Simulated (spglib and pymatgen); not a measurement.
The cell below is in an arbitrary setting: basis, origin, orientation and order of atoms are not standard.

```cif
data_Hf2Sc2Si4
_chemical_formula_sum 'Hf2 Sc2 Si4'
_space_group_name_H-M_alt 'P 1'
_space_group_IT_number 1
_cell_length_a 3.83118
_cell_length_b 6.44026
_cell_length_c 6.44026
_cell_angle_alpha 80.563
_cell_angle_beta 107.304
_cell_angle_gamma 72.696
loop_
_space_group_symop_operation_xyz
  'x, y, z'
loop_
_atom_site_label
_atom_site_type_symbol
_atom_site_fract_x
_atom_site_fract_y
_atom_site_fract_z
_atom_site_occupancy
Hf1 Hf 0.99092 0.17239 0.69845 1
Hf2 Hf 0.49092 0.67239 0.19845 1
Sc1 Sc 0.74092 0.70480 0.73086 1
Sc2 Sc 0.24092 0.20480 0.23086 1
Si1 Si 0.24092 0.48004 0.50610 1
Si2 Si 0.74092 0.98004 0.00610 1
Si3 Si 0.49092 0.39373 0.91979 1
Si4 Si 0.99092 0.89373 0.41979 1
```

Q: Reduce this cell to its standard setting and name the space group.

A: Orthorhombic, point group mm2, Pearson symbol oS8; the primitive cell holds 4 atoms. Sites, in one of the equivalent choices of origin:

Space group Amm2 (No. 38); a = 3.697 Å, b = 3.831 Å, c = 9.826 Å, α = 90.00°, β = 90.00°, γ = 90.00°

```tsv
atom	site	symmetry	x	y	z
Hf	2b	mm2	0.5000	0.5000	0.3597
Sc	2a	mm2	0.0000	0.0000	0.1421
Si	2b	mm2	0.5000	0.5000	0.0810
Si	2a	mm2	0.0000	0.0000	0.4173
```

The structure is the DFT-relaxed one (GGA, GGA+U or r2SCAN) of Materials Project entry mp-1224306. Analysis: spglib and pymatgen, 0.01 Å.
